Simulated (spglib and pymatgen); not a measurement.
LaS$_{2}$ in Pna2₁

Space group Pna2₁ (No. 33); a = 8.1719 Å, b = 4.1575 Å, c = 16.4215 Å, α = β = γ = 90.00°

| atom | site | symmetry | x | y | z |
|---|---|---|---|---|---|
| La | 4a | 1 | 0.1392 | 0.2193 | 0.8585 |
| La | 4a | 1 | 0.1292 | 0.2188 | 0.1357 |
| S | 4a | 1 | 0.1029 | 0.6442 | 0.4967 |
| S | 4a | 1 | 0.3964 | 0.1621 | 0.4972 |
| S | 4a | 1 | 0.1277 | 0.2396 | 0.6796 |
| S | 4a | 1 | 0.1166 | 0.2370 | 0.3143 |

Generate every atomic position in the conventional cell.

24 atoms, in fractional coordinates:

| atom | x | y | z |
|---|---|---|---|
| La | 0.1392 | 0.2193 | 0.8585 |
| La | 0.3608 | 0.7193 | 0.3585 |
| La | 0.6392 | 0.2807 | 0.8585 |
| La | 0.8608 | 0.7807 | 0.3585 |
| La | 0.1292 | 0.2188 | 0.1357 |
| La | 0.3708 | 0.7188 | 0.6357 |
| La | 0.6292 | 0.2812 | 0.1357 |
| La | 0.8708 | 0.7812 | 0.6357 |
| S | 0.1029 | 0.6442 | 0.4967 |
| S | 0.3971 | 0.1442 | 0.9967 |
| S | 0.6029 | 0.8558 | 0.4967 |
| S | 0.8971 | 0.3558 | 0.9967 |
| S | 0.1036 | 0.6621 | 0.9972 |
| S | 0.3964 | 0.1621 | 0.4972 |
| S | 0.6036 | 0.8379 | 0.9972 |
| S | 0.8964 | 0.3379 | 0.4972 |
| S | 0.1277 | 0.2396 | 0.6796 |
| S | 0.3723 | 0.7396 | 0.1796 |
| S | 0.6277 | 0.2604 | 0.6796 |
| S | 0.8723 | 0.7604 | 0.1796 |
| S | 0.1166 | 0.2370 | 0.3143 |
| S | 0.3834 | 0.7370 | 0.8143 |
| S | 0.6166 | 0.2630 | 0.3143 |
| S | 0.8834 | 0.7630 | 0.8143 |

The structure is the DFT-relaxed one (GGA, GGA+U or r2SCAN) of Materials Project entry mp-1190691. By spglib and pymatgen, symprec 0.01 Å.
